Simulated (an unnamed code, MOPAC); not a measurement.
The molecule BeF+, closed-shell singlet (lowest of 2S+1 = 1, 3 at CCSD(T)/def2-TZVPP on PBE0 minima; our sources give no spin for the ground state, which may be another).

Constants: fifth-degree fit in 1/R to seven points, most abundant isotopes. Runs in def2 and cc sets follow the lowest solution found near the PBE0 minimum. The singlet is held restricted. HF and MP2 rows in def2 and cc sets belong to the determinant that coupled cluster picked by its CCSD energy.

Cores are frozen in the correlated methods. CBS(a, b) extrapolates the correlation energy as X⁻³ and adds the Hartree–Fock energy of set b. The state reached by PM7 isn't checked; PM7 holds dispersion and hydrogen-bond terms.

The values were computed with the unnamed code; MOPAC for PM7 (differences of heats of formation).

Question: What bond length and harmonic frequency does PM7 give?

Answer: r_e = 1.301 Å, ω_e = 1542 cm⁻¹.

Question: What bond length and harmonic frequency does HF/def2-QZVPP give?

Answer: r_e = 1.303 Å, ω_e = 1523 cm⁻¹.

Question: What bond length and harmonic frequency does CCSD(T)/CBS(aug-cc-pVQZ, aug-cc-pV5Z) give?

Answer: r_e = 1.319 Å, ω_e = 1452 cm⁻¹.
